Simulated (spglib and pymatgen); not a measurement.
Space group Fd-3m, origin choice 1 (No. 227); a = b = c = 7.130 Å, α = β = γ = 90.00°

```csv
atom,site,symmetry,x,y,z
Yb,8b,-43m,0.5000,0.5000,0.5000
Fe,16c,.-3m,0.1250,0.1250,0.1250
```

Describe the stacking of atomic layers parallel to (111) and the surface mesh of an ideal cut.

Surface mesh 5.041 Å × 5.041 Å, angle 120.0°, area 22.01 Å². The stacking repeats (up to a lateral shift) every 4.116 Å. Layers (atoms within 0.1 Å grouped), per mesh:

```
layer  height (Å)  atoms  gap to next (Å)
-----  ----------  -----  ---------------
1            0.00    Fe3             1.54
2            1.54     Yb             0.51
3            2.06     Fe             0.51
4            2.57     Yb             1.54
```

Coordinates from mp-1665 of the Materials Project (computed, not measured). (spglib and pymatgen; tolerance 0.01 Å.)
